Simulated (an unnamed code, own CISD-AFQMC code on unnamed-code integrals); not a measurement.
HAl, SMILES `[AlH]` (excited triplet) (charge 0, multiplicity 3). This triplet is an excited state, 1.88 eV above the relaxed singlet at the level composite: frozen-core CCSD(T) with HF/cc-pV5Z and the correlation energy extrapolated as X^-3 from cc-pVQZ and cc-pV5Z, plus full CI minus CCSD(T) in cc-pVDZ // B3LYP-D3(BJ)/def2-TZVP (unnamed code).

Cartesian coordinates (Å):
SMILES: [AlH]
```xyz
2

Al     0.8033     0.0000     0.0000
H     -0.8033     0.0000     0.0000
```
Charge 0, spin multiplicity 3.

Frozen-core correlation energies in cc-pVTZ at a geometry from B3LYP-D3(BJ)/def2-TZVP, on an HF energy of -242.41894 Ha (<S^2> = 2.01). Wave-function levels are from the unnamed code, the walk from an own CISD-AFQMC code on the unnamed code integrals (time step 0.005/Ha, trial state from CCSD amplitudes, largest double 0.05).

```
level     correlation energy (mHa)
--------  ------------------------
MP2                          -41.9
CCSD                         -56.2
CCSD(T)                      -57.7
CCSDT(Q)                     -58.3
```

### Question
What correlation energy does phaseless AFQMC give, and where does it lie among these levels?

### Answer
-58.0 ± 0.0 mHa (one standard error). AFQMC minus each level: MP2 -16.1 mHa, CCSD -1.8 mHa, CCSD(T) -0.3 mHa, CCSDT(Q) +0.3 mHa.
